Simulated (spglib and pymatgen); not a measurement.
## TiTc structure problem

```
TiTc
1.0
    3.09447     0.00000     0.00000
    0.00000     3.09447     0.00000
    0.00000     0.00000     3.09447
Ti Tc
1 1
Cartesian
  1.54723   1.54723   1.54723
  0.00000   0.00000   0.00000
```

Q: Compute the reciprocal basis b1, b2, b3 (a_i·b_j = 2π δ_ij).

A: rows in 1/Å:
```
2.0305  0.0000  0.0000
0.0000  2.0305  0.0000
0.0000  0.0000  2.0305
```

Zone volume 8.371 Å⁻³.

Q: Reduce the Γ-centred 12×12×12 Monkhorst–Pack mesh by symmetry and time reversal: how many points are left?

A: 84 of 1728.

Structure: Materials Project mp-11573, relaxed with DFT. By spglib and pymatgen, symprec 0.01 Å.
